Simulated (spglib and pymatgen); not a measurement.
**Ce2O3: a form to analyse**

```cif
data_Ce32O48
_chemical_formula_sum 'Ce32 O48'
_space_group_name_H-M_alt 'Ia-3'
_space_group_IT_number 206
_space_group_name_Hall '-I 2b 2c 3'
_cell_length_a 11.19091
_cell_length_b 11.19091
_cell_length_c 11.19091
_cell_angle_alpha 90.000
_cell_angle_beta 90.000
_cell_angle_gamma 90.000
loop_
_atom_site_label
_atom_site_type_symbol
_atom_site_symmetry_multiplicity
_atom_site_Wyckoff_symbol
_atom_site_fract_x
_atom_site_fract_y
_atom_site_fract_z
_atom_site_occupancy
Ce1 Ce 8 b 0.25000 0.25000 0.25000 1
Ce2 Ce 24 d 0.00000 0.25000 0.47226 1
O1 O 48 e 0.11054 0.35144 0.12123 1
```

### Question
With the formal charges Ce +3, O -2, give the electrostatic site potentials and the Ewald energy per formula unit.

### Answer
Ewald energy -150.18 eV per Ce2O3 (-14491 kJ/mol). Potentials: Ce (8b) -29.36 V, Ce (24d) -29.34 V, O (48e) 20.72 V (zero of potential: the cell average). This is the point-charge term alone, without repulsion, polarisation or covalency.

Coordinates from mp-542313 of the Materials Project (computed, not measured). (spglib and pymatgen; tolerance 0.01 Å.)
